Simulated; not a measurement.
# LiSnBr3 (model cell, started as cubic perovskite with Sn in the octahedra): following an unstable mode

Which phase does LiSnBr3 (model cell, started as cubic perovskite with Sn in the octahedra) fall into along its unstable mode, and how much energy does it gain?

Method: DFT PBEsol, scalar-relativistic, plane waves, PAW; PAW set soft_1.

The structure was built from a prototype and need not be the compound's stable phase.

In doubt: the program warns that the response may not be converged on this k-mesh (step 2), which bears on dielectric and field responses.

### Step 1. The starting structure

The structure is cubic, space group Pm-3m (No. 221). Conventional cell: a = 5.712 Å, b = 5.712 Å, c = 5.712 Å, α = 90.00°, β = 90.00°, γ = 90.00°. Nearest to Li lie 12 Br at 4.04 Å. Nearest to Sn lie 6 Br at 2.86 Å. Nearest to Br lie 2 Sn at 2.86 Å. Farther neighbours and most contacts between anions are not listed.

### Step 2. Phonons on a q mesh

The cell comes from relaxations at this level that are not shown. Stability and thermal properties need the whole zone. Linear response on a 2×2×2 q mesh gives force constants as far as a supercell of that size would.

Contents of input.yaml:

```yaml
crystal:
  lattice:
    - [5.7117303292, 0.0, 0.0]
    - [0.0, 5.7117303292, 0.0]
    - [0.0, 0.0, 5.7117303292]
  atoms:
    - { symbol: Li, position: [0.0, 0.0, 0.0] }
    - { symbol: Sn, position: [0.5, 0.5, 0.5] }
    - { symbol: Br, position: [0.5, 0.5, 0.0] }
    - { symbol: Br, position: [0.5, 0.0, 0.5] }
    - { symbol: Br, position: [0.0, 0.5, 0.5] }
kpoints:
  mp_grid: { grid: [6, 6, 6] }
hamiltonian:
  xc: pbesol
  pseudopotentials: { kind: paw, paw: { folder: soft_1 }, xc_functional: pbe }
scf:
  occupations: { method: gaussian, width: 0.01 }
output:
  eigenvalues: true
phonons:
  method: dfpt
  qmesh: [2, 2, 2]
  temperatures: { t_max: 1000, t_step: 50 }
  qpath:
    path:
      - [[0.0, 0.0, 0.0], [0.0, 0.5, 0.0], [0.5, 0.5, 0.0], [0.0, 0.0, 0.0], [0.5, 0.5, 0.5], [0.0, 0.5, 0.0]]
      - [[0.5, 0.5, 0.5], [0.5, 0.5, 0.0]]
    npoints: 10
```

Command:

```console
dft run input.yaml --threads 4 --pin off --max-ram 16384MiB --backend cpu --events-out ev --progress --plain --runs-dir out
```

Numbers of over 12 decimals in the logs are rounded to 6 here.

The log of the run:

```text
Engine: dft, aarch64-unknown-linux-gnu
Pseudopotentials: kind: paw
Pseudopotential: Li, paw, valence charge 3, recommended cutoff 420 eV (normal), soft_1/Li.paw
Pseudopotential: Sn, paw, valence charge 14, recommended cutoff 420 eV (normal), soft_1/Sn.paw
Pseudopotential: Br, paw, valence charge 7, recommended cutoff 420 eV (normal), soft_1/Br.paw
Functional definition: PBEsol
  exchange = pbesol_x
  correlation = pbesol_c
Crystal: 5 atoms, lattice volume = 186.339 Å³
Basis set: ecut = 420 eV, 3743 PW (Γ), exchange–correlation on 80×80×80 points (8 copies of the dense FFT grid, shifted against one another)
Bands: 24, of which v1, the nominal top of the filled ones, is band 19 counted from 1 (18 counted from 0)
Symmetry: 48 space group operations
k-points: 20 of 216
Non-local potential: Li, projectors of the file, l = 0: 3, l = 1: 2, l = 2: 1
Non-local potential: Sn, projectors of the file, l = 0: 2, l = 1: 2, l = 2: 2, l = 3: 1
Non-local potential: Br, projectors of the file, l = 0: 2, l = 1: 2, l = 2: 2
PAW form: soft (Blöchl's): semilocal exchange-correlation on the pseudo side does not see the compensation charge
PAW frozen core: Sn, regenerated for the run's functional, and the local potential with it (the file was generated under x = pbe(κ = 0.804, μ = 0.219515), c = pbe(β = 0.066725))
PAW frozen core: Br, regenerated for the run's functional, and the local potential with it (the file was generated under x = pbe(κ = 0.804, μ = 0.219515), c = pbe(β = 0.066725))
PAW one-centre angular grid: Li, 110 points (default); XC on 64 Gauss nodes
PAW one-centre angular grid: Sn, 590 points (default); XC on 64 Gauss nodes
PAW one-centre angular grid: Br, 110 points (default); XC on 64 Gauss nodes
Initial density: superposition of atomic densities (chi_scale 0.1, normalization cell), built separately for each of the 2 bonded fragments (scf.initial_density.interfragment_charge_transfer: auto; true builds it for the cell as a whole; a typed value also counts as a typed key of the start: scf.initial_density.chi_scale says what that changes, if anything)
Initial wavefunctions: pseudopotential atomic-orbital guess
Functional: x = pbesol(κ = 0.804, μ = 0.123457), c = pbesol(β = 0.046)
SCF iter   1: F=—  HF=-14366.970054 eV  |F-HF|=—  |Δ(HF+E_count)|=         —  Δρ=2.00e-2  dr2=2.01e0  ethr=3.10e-3  ⟨swp⟩=7.6  Hψ=2666  notcnv=0
preconditioner: auto → LDOS  [insulator: Δε(μ)=0.709 eV  Ē_g=6.717 eV  σ=0.010 eV  W_gap=0.67  n_scr=26 (ndim 8)  ℏωp=12.2 eV  f_vac=0.016  D(μ)=1.43/eV (n_scr^D=6)  ε∞_Penn≈4.3  β→1.0]
SCF iter   2: F=—  HF=-14366.158034 eV  |F-HF|=—  |Δ(HF+E_count)|=   8.12e-1  Δρ=1.14e-2  dr2=1.81e-1  ethr=3.10e-3  ⟨swp⟩=3.1  Hψ=1158  notcnv=0  defer=19
preconditioner: auto → Resta (q_TF=auto, 2.093 Å⁻¹)  ε∞=4.5  [insulator: Δε(μ)=0.134 eV  Ē_g=6.520 eV  σ=0.010 eV  W_gap=1.00  n_scr=26 (ndim 8)  ℏωp=12.2 eV  f_vac=0.221  D(μ)=0.00/eV (n_scr^D=0)  ε∞_Penn≈4.5  β→0.5]
SCF iter   3: F=—  HF=-14366.082191 eV  |F-HF|=—  |Δ(HF+E_count)|=   7.58e-2  Δρ=2.36e-3  dr2=1.41e-2  ethr=4.77e-4  ⟨swp⟩=3.2  Hψ=1131  notcnv=0  defer=19
SCF iter   4: F=—  HF=-14366.087113 eV  |F-HF|=—  |Δ(HF+E_count)|=   4.92e-3  Δρ=8.05e-4  dr2=1.36e-3  ethr=3.72e-5  ⟨swp⟩=2.4  Hψ=732  notcnv=0  defer=19
SCF iter   5: F=—  HF=-14366.088664 eV  |F-HF|=—  |Δ(HF+E_count)|=   1.55e-3  Δρ=1.57e-4  dr2=1.08e-4  ethr=3.57e-6  ⟨swp⟩=2.1  Hψ=757  notcnv=0  defer=19
SCF iter   6: F=—  HF=-14366.088704 eV  |F-HF|=—  |Δ(HF+E_count)|=   3.94e-5  Δρ=5.11e-5  dr2=1.09e-5  ethr=2.85e-7  ⟨swp⟩=3.0  Hψ=894  notcnv=0  defer=19
SCF iter   7: F=—  HF=-14366.088720 eV  |F-HF|=—  |Δ(HF+E_count)|=   1.61e-5  Δρ=1.46e-5  dr2=1.01e-6  ethr=2.88e-8  ⟨swp⟩=2.0  Hψ=677  notcnv=0  defer=19
SCF iter   8: F=—  HF=-14366.088721 eV  |F-HF|=—  |Δ(HF+E_count)|=   1.14e-6  Δρ=3.41e-6  dr2=4.18e-8  ethr=2.65e-9  ⟨swp⟩=2.5  Hψ=769  notcnv=0  defer=19
SCF iter   9: F=—  HF=-14366.088721 eV  |F-HF|=—  |Δ(HF+E_count)|=   1.36e-7  Δρ=4.46e-7  dr2=6.62e-10  ethr=1.10e-10  ⟨swp⟩=2.0  Hψ=716  notcnv=0  defer=19
SCF iter  10: F=-14366.088721 eV  HF=-14366.088721 eV  |F-HF|=5.82e-11  |Δ(HF+E_count)|=   1.40e-9  Δρ=6.13e-8  dr2=7.78e-12  ethr=1.00e-12  ⟨swp⟩=12.4  Hψ=3390  notcnv=0
SCF 1 converged in 10 iterations: F = -14366.088721 eV  dr2 = 7.78e-12
  greatest PAW one-centre occupation: 0.999 electrons in one spin orbital (limit 2), on the Li atom at site 0 (counted from 0), in its partial waves of l = 0
Initial density: read from a saved state, or passed on in memory by an earlier SCF of this step, an earlier step, the calling program or the single point that the run made first
[...]
eigensolver tolerance schedule: the retry pair's looser diagonalisation over-reported the residual by 149098.64 of it (diagonalisation noise at an unbounded share of the residual, at the tolerance the schedule requests for it); recorded, not acted on — ethr = c·dr2/N_el stays at c = 1.0e-1
preconditioner: auto → Resta (q_TF=auto, 2.093 Å⁻¹)  ε∞=4.4  [insulator: Δε(μ)=0.105 eV  Ē_g=6.592 eV  σ=0.010 eV  W_gap=1.00  n_scr=26 (ndim 8)  ℏωp=12.2 eV  f_vac=0.203  D(μ)=0.00/eV (n_scr^D=0)  ε∞_Penn≈4.4]
[...]
SCF 2 converged in 4 iterations: F = -14366.088721 eV  dr2 = 6.28e-12
k-points: 40 of 216 (irreducible under 8 space group operations, time reversal used)
[...]
eigensolver tolerance schedule: the retry pair's looser diagonalisation over-reported the residual by 127073.44 of it (diagonalisation noise at an unbounded share of the residual, at the tolerance the schedule requests for it); recorded, not acted on — ethr = c·dr2/N_el stays at c = 1.0e-1
preconditioner: auto → Resta (q_TF=auto, 2.093 Å⁻¹)  ε∞=4.4  [insulator: Δε(μ)=0.105 eV  Ē_g=6.593 eV  n_scr=26 (ndim 8)  ℏωp=12.2 eV  f_vac=0.203  ε∞_Penn≈4.4]
SCF iter   2: F=—  HF=-14366.088721 eV  |F-HF|=—  |Δ(HF+E_count)|=   1.21e-6  Δρ=3.89e-7  dr2=2.36e-10  ethr=1.18e-12  ⟨swp⟩=4.7  Hψ=2942  notcnv=0  defer=114
SCF iter   3: F=-14366.088721 eV  HF=-14366.088721 eV  |F-HF|=5.64e-11  |Δ(HF+E_count)|=  5.46e-11  Δρ=2.59e-7  dr2=9.37e-11  ethr=1.00e-12  ⟨swp⟩=8.4  Hψ=4109  notcnv=0
SCF 3 converged in 3 iterations: F = -14366.088721 eV  dr2 = 9.37e-11
NSCF: frozen V_eff on 6 k-points
DFPT response loops at Γ: preconditioner auto → none (the input reference at scf.mixing.eps_inf says where Resta's filter doesn't serve); β = 0.50; Broyden in place of MSR1
k-points: 196 of 1728 (irreducible under 8 space group operations, time reversal used)
iter 1 solved again at ethr=5.47e-7 eV; its pass at ethr=3.10e-3 eV (dr2=2.08e-4 eV) is discarded
[...]
NSCF: frozen V_eff on 20 k-points
NSCF: frozen V_eff on 64 k-points
DFPT response loops at q = (0, 0, 0) (fractional): mixed as the last ones told, above
NSCF: frozen V_eff on 128 k-points
DFPT response loops at q = (0, 0, -0.5) (fractional): mixed as the last ones told, above
NSCF: frozen V_eff on 128 k-points
DFPT response loops at q = (0, -0.5, -0.5) (fractional): mixed as the last ones told, above
NSCF: frozen V_eff on 128 k-points
DFPT response loops at q = (-0.5, -0.5, -0.5) (fractional): mixed as the last ones told, above
SCF converged after 10 iterations
Free energy (F): -14366.088721 eV
Harris-Foulkes:  -14366.088721 eV  (|F-HF|=5.82e-11)
Internal energy: -14366.088721 eV  (E = F + TS)
E sigma→0 (E₀):  -14366.088721 eV
Fermi energy:    3.879328 eV
--- Per-component energies (eV) ---
  E_band       = -362.023202
  E_kinetic    = 575.120730
  E_local      = -2872.172427  (includes V_loc(G=0)·N_el)
  E_nonlocal   = 283.481466
  E_hartree    = 1210.947952
  E_xc         = -717.137007
  E_vxc        = -417.219449  (∫ρ·V_xc dr)
  E_paw        = -11123.543568  (= ΣΔE_a)
  E_vpaw       = -353.130063  (= ΣTr[D̂ρ^β])
  E_aug_tail   = 0.000542  (compensation charges beyond the density's cutoff)
  E_ewald      = -1723.348060
  E_core_change = 0.561652  (= ΣΔE_core)
  E_smearing   = -0.000000  (= −TS)
  E_closure    = 0.000000  (closes the sum)
  Σ components = -14366.088721   (vs F -14366.088721, Δ=0.00e0)
--- Band table (eV; the first three rows and the last of 20) ---
  k-point 0: bands = [... 15 lower, 0.2933, 0.3337, 0.3337, 0.3337, 3.9637, 7.9577, 7.9577, 7.9828, ... 1 higher]
  k-point 1: bands = [... 15 lower, 0.2611, 0.3235, 0.3235, 0.3859, 4.1886, 7.1768, 7.6061, 7.6061, ... 1 higher]
  k-point 2: bands = [... 15 lower, 0.1988, 0.3307, 0.3307, 0.9031, 4.7527, 5.9794, 6.3855, 7.3598, ... 1 higher]
  k-point 19: bands = [... 15 lower, 0.8534, 0.8534, 0.8534, 3.8272, 3.9324, 3.9324, 3.9324, 4.7199, ... 1 higher]
--- Phonons (Γ-DFPT): 4 representative perturbations + reference (Σ response iterations 12) ---
  ASR residual: 3.220e-5 → 0.000e0 eV/Å²; symmetrization residual: 1.798e-6 eV/Å²
  ASR residual per site (eV/Å²): 2.36e-5 1.18e-5 3.22e-5 3.22e-5 3.22e-5
  Γ frequencies (cm⁻¹): -163.18 -163.18 -163.18 -29.91 -29.91 -29.91 0.00 0.00 0.00 8.92 8.92 8.92 84.79 84.79 84.79
  Unit cell's response to a homogeneous field, on a k mesh of 12×12×12: 1 representative field direction (Σ response iterations 9)
  ε∞ (high-frequency dielectric tensor):
        9.575383    -0.000000     0.000000
       -0.000000     9.575383     0.000000
        0.000000     0.000000     9.575383
  ε⁰ (static dielectric tensor): not given — the deck does not say what the cell's rigid motions are, and on a molecule in a box or a wire the rigid rotations would enter the sum over the modes at Γ. For a crystal or a slab, whose only rigid motions are the translations, set phonons.rigid_motions: translations.
  Born effective charges Z* (e; rows j = field, columns β = displacement):
    site 0:
         1.39271    0.00000   -0.00000
        -0.00000    1.39271    0.00000
         0.00000    0.00000    1.39271
    site 1:
         5.14921    0.00000    0.00000
        -0.00000    5.14921    0.00000
        -0.00000    0.00000    5.14921
    site 2:
        -0.37612   -0.00000    0.00000
         0.00000   -0.37612    0.00000
        -0.00000    0.00000   -5.78968
    site 3:
        -0.37612    0.00000    0.00000
        -0.00000   -5.78968    0.00000
         0.00000    0.00000   -0.37612
    site 4:
        -5.78968   -0.00000   -0.00000
         0.00000   -0.37612    0.00000
         0.00000    0.00000   -0.37612
  Z* charge neutrality: 4.806e-6 e pre-enforcement
  k-mesh period / interband length: 68.5 Å / 9.40 Å = 7.29 at k = (-0.5000, -0.5000, -0.5000), direct gap 0.108 eV — UNDER 14: by this measure the k-mesh is too coarse for the response
  optical modes at Γ without the LO–TO term, one row a degenerate level:
      ω (cm⁻¹)  modes    IR ((D/Å)²/amu)
       -163.18      3            18.3587
        -29.91      3             0.0000
          8.92      3             4.7349
         84.79      3            40.9896
  optical modes at Γ + LO–TO along q̂ = [1.0000, 0.0000, 0.0000]:
      ω (cm⁻¹)  modes    IR ((D/Å)²/amu)
       -163.18      2            12.2391
       -148.90      1             2.1400
        -29.91      3             0.0000
          8.92      2             3.1566
         25.75      1             0.1408
         84.79      2            27.3264
        166.38      1            19.0802
  optical modes at Γ + LO–TO along q̂ = [0.0000, 1.0000, 0.0000]:
      ω (cm⁻¹)  modes    IR ((D/Å)²/amu)
       -163.18      2            12.2391
       -148.90      1             2.1400
        -29.91      3             0.0000
          8.92      2             3.1566
         25.75      1             0.1408
         84.79      2            27.3264
        166.38      1            19.0802
  optical modes at Γ + LO–TO along q̂ = [0.0000, 0.0000, 1.0000]:
      ω (cm⁻¹)  modes    IR ((D/Å)²/amu)
       -163.18      2            12.2391
       -148.90      1             2.1400
        -29.91      3             0.0000
          8.92      2             3.1566
         25.75      1             0.1408
         84.79      2            27.3264
        166.38      1            19.0802
--- Phonons (arbitrary-q DFPT): 4 irreducible q on the 2×2×2 mesh ---
  q = [0.0000, 0.0000, 0.0000] (star 1, of the zone-centre solve; hermiticity 2.17e-6, symmetrization 6.41e-12): -163.18 -163.18 -163.18 -29.91 -29.91 -29.91 -0.00 0.00 0.00 8.92 8.92 8.92 84.79 84.79 84.79
  q = [0.0000, 0.0000, -0.5000] (star 3, 9 solved perturbations in 504 linear systems a pass and spin channel, the states on 64 of 216 k-point pairs; hermiticity 3.02e-7, symmetrization 2.08e-8): -155.88 -155.88 -28.93 -28.93 -13.46 29.57 30.16 30.16 37.62 37.62 38.84 91.25 91.25 128.90 165.40
  q = [0.0000, -0.5000, -0.5000] (star 3, 9 solved perturbations in 504 linear systems a pass and spin channel, the states on 64 of 216 k-point pairs; hermiticity 4.45e-7, symmetrization 3.17e-9): -147.42 -142.37 -142.37 -49.26 -10.43 -10.43 36.27 43.24 43.24 54.41 93.96 137.48 137.48 148.44 162.93
  q = [-0.5000, -0.5000, -0.5000] (star 1, 4 solved perturbations in 184 linear systems a pass and spin channel, the states on 64 of 216 k-point pairs; hermiticity 1.47e-7, symmetrization 1.38e-8): -160.16 -160.16 -160.16 -49.33 -49.33 -49.33 70.22 70.22 70.22 128.58 128.58 128.58 148.16 148.16 165.90
  sum rule: each row above includes the acoustic sum rule's correction from the zone centre's row sums; it moved no ω² by more than (0.96 cm⁻¹)²
  mesh force constants: q→R imaginary residual 5.86e-18; ASR residual 3.220e-5 → 0.000e0 eV/Å²; symmetrization residual 4.441e-15 eV/Å²
  interpolated dispersion: 63 rows × 15 modes
  density of states and harmonic sums: on the 12×12×12 q-mesh, interpolated from the force constants of a 2×2×2 supercell (with the dipole–dipole term)
  largest difference from the sums on the solved wave vectors: F 5.91e-2 eV, S 6.90e-5 and C_V 1.23e-5 eV/K
  zero-point energy: 0.048960 eV/cell   skipped modes (ω ≤ 0): 495, of them read as no rigid motion or as one in doubt: 492 (5.887e0 modes/cell left out, lowest -163.18 cm⁻¹)   left out of the sums: 3.93e-1 of the cell's modes: C_V's classical limit lies that fraction below 3 k_B per atom; for a crystal, a wire or a layer, F and S can be off by more, and a phonons.interpolated_qmesh denser along its periods is the remedy for the sampling
```

The job ended after 3.2 min (4 threads of Arm Neoverse V2, shared host; peak memory 3.2 GiB; 12 min of CPU time).

This step gave:

- gap on the k-mesh: 0.1052 eV
- volume per atom: 37.27 Å³
- sum-rule residual before enforcement: 3.22e-5 eV/Å²
- lowest frequency on the path: -163.2 cm⁻¹
- point group: m-3m
- highest frequency on the path or at a solved wavevector: 168.3 cm⁻¹
- highest optical mode at the zone centre (no LO-TO term): 84.79 cm⁻¹
- lowest optical zone-centre mode: -163.2 cm⁻¹
- lowest mode on the q mesh (acoustic modes at Γ apart): -163.2 cm⁻¹

Frequencies (cm⁻¹) solved at each irreducible wavevector; negative means imaginary. Frequencies by wavevector, by row:

| q in reciprocal lattice units | star | mode 1 | mode 2 | mode 3 | mode 4 | mode 13 | mode 14 | mode 15 |
| --- | --- | --- | --- | --- | --- | --- | --- | --- |
| 0 0 0 | 1 | -163.2 | -163.2 | -163.2 | -29.9 | 84.8 | 84.8 | 84.8 |
| 0 0 -0.5 | 3 | -155.9 | -155.9 | -28.9 | -28.9 | 91.2 | 128.9 | 165.4 |
| 0 -0.5 -0.5 | 3 | -147.4 | -142.4 | -142.4 | -49.3 | 137.5 | 148.4 | 162.9 |
| -0.5 -0.5 -0.5 | 1 | -160.2 | -160.2 | -160.2 | -49.3 | 148.2 | 148.2 | 165.9 |

Interpolated from a 2×2×2 q mesh, with the LO-TO term (at Γ the limit along the path; where Γ stands inside the path, tables give the limit on arrival). The phonon branches at the labelled points (cm⁻¹):

| point | branch 1 | branch 2 | branch 3 | branch 4 | branch 12 | branch 13 | branch 14 | branch 15 |
| --- | --- | --- | --- | --- | --- | --- | --- | --- |
| Γ | -163 | -163 | -149 | -30 | 26 | 85 | 85 | 166 |
| halfway | -160 | -160 | -106 | -27 | 88 | 88 | 88 | 168 |
| X | -156 | -156 | -29 | -29 | 91 | 91 | 129 | 165 |
| halfway | -152 | -149 | -105 | -41 | 101 | 127 | 133 | 164 |
| M | -147 | -142 | -142 | -49 | 138 | 138 | 148 | 163 |
| halfway | -156 | -139 | -124 | -37 | 90 | 98 | 115 | 165 |
| Γ | -163 | -163 | -149 | -30 | 26 | 85 | 85 | 166 |
| halfway | -146 | -146 | -134 | -39 | 97 | 117 | 117 | 161 |
| R | -160 | -160 | -160 | -49 | 129 | 148 | 148 | 166 |
| halfway | -153 | -150 | -130 | -43 | 120 | 131 | 132 | 163 |
| X | -156 | -156 | -29 | -29 | 91 | 91 | 129 | 165 |
| jump to R | -160 | -160 | -160 | -49 | 129 | 148 | 148 | 166 |
| halfway | -154 | -151 | -151 | -49 | 133 | 133 | 148 | 164 |
| M | -147 | -142 | -142 | -49 | 138 | 138 | 148 | 163 |

Symmetry leaves 4 wavevectors to solve. The lowest mode among them, the acoustic zeros apart, lies at Γ and is imaginary, 163.2i cm⁻¹, so the energy falls along it.

### Step 3. The mode frozen in, largest atomic shift 0 Å

The mode followed lies at q = (-0.5, -0.5, -0.5) with frequency 160.2i cm⁻¹ and is 3-fold degenerate, one of the unstable modes though not the softest. At small amplitude the distorted cell has space group no. 74 by a symmetry search on the positions. The undistorted cell that holds it gives the zero of energy on the same k mesh.

System of this step: LiSnBr3 (model cell, started as cubic perovskite with Sn in the octahedra). Symmetry: Pm-3m, No. 221, cubic system. The conventional cell has a = 5.712 Å, b = 5.712 Å, c = 5.712 Å, α = 90.00°, β = 90.00°, γ = 90.00°. Nearest to Li lie 12 Br at 4.04 Å. Sn has 6 Br at 2.86 Å nearest. Nearest to Br lie 2 Sn at 2.86 Å. Farther neighbours and most contacts between anions are not listed.

input.yaml, the sections that differ from step 2:

```yaml
crystal:
  lattice:
    - [5.7117303292, 5.7117303292, 0.0]
    - [5.7117303292, 0.0, 5.7117303292]
    - [5.7117303292, 0.0, -5.7117303292]
  atoms:
    - { symbol: Li, position: [0.0, 0.0, 0.0] }
    - { symbol: Li, position: [0.0, 0.5, 0.5] }
    - { symbol: Sn, position: [0.5, 0.25, 0.75] }
    - { symbol: Sn, position: [0.5, 0.75, 0.25] }
    - { symbol: Br, position: [0.5, 0.0, 0.0] }
    - { symbol: Br, position: [0.5, 0.5, 0.5] }
    - { symbol: Br, position: [0.0, 0.5, 0.0] }
    - { symbol: Br, position: [0.0, 0.0, 0.5] }
    - { symbol: Br, position: [0.5, 0.0, 0.5] }
    - { symbol: Br, position: [0.5, 0.5, 0.0] }
output:
  forces: true
  stress: true
  eigenvalues: true
# kpoints, hamiltonian, scf: as in step 2
# phonons: removed
```

The log of the run:

```text
[...]
Crystal: 10 atoms, lattice volume = 372.677 Å³
Basis set: ecut = 420 eV, 7391 PW (Γ), exchange–correlation on 108×108×108 points (8 copies of the dense FFT grid, shifted against one another)
Bands: 48, of which v1, the nominal top of the filled ones, is band 38 counted from 1 (37 counted from 0)
Symmetry: 96 space group operations
[...]
k-points: 16 of 216
[...]
k-point 0: bands = [... 34 lower, 0.8506, 0.8506, 0.8506, 3.8272, 3.9348, 3.9348, 3.9348, 3.9632, ... 5 higher]
  k-point 1: bands = [... 34 lower, 0.7713, 0.7713, 0.8085, 2.8859, 4.1331, 4.2966, 4.2966, 4.8301, ... 5 higher]
  k-point 2: bands = [... 34 lower, 0.6415, 0.6415, 0.6974, 1.9055, 4.5679, 5.0940, 5.1586, 5.1586, ... 5 higher]
  k-point 15: bands = [... 34 lower, 0.4279, 0.7216, 1.6601, 2.1224, 4.6313, 4.8506, 5.4101, 5.4895, ... 5 higher]
[key lines of the parts left out:]
SCF converged after 8 iterations
Free energy (F): -28732.201229 eV
Fermi energy:    3.880519 eV
P = ⅓ Tr σ = -0.0601 GPa (-0.601 kbar)
```

Wall time 4.7 s (4 threads); peak memory 0.88 GiB.

Numbers from this step:

```yaml
pressure: -0.06014 GPa
gap_on_the_k_mesh: 0.1076 eV
energy_from_the_undistorted_cell: 0 meV/atom
```

The run ends at a pressure of -0.06 GPa.

[end of part 1 of 3]

[Logs are printed without paths, hosts, clocks, repeated set-up lines and the standing remarks that a program may print on its own settings, such as how far it seeks lower states.]

[Hosts, paths, dates, database ids (printed as entryN), source tags and the programs' standing remarks are cut or masked in the printed files.]
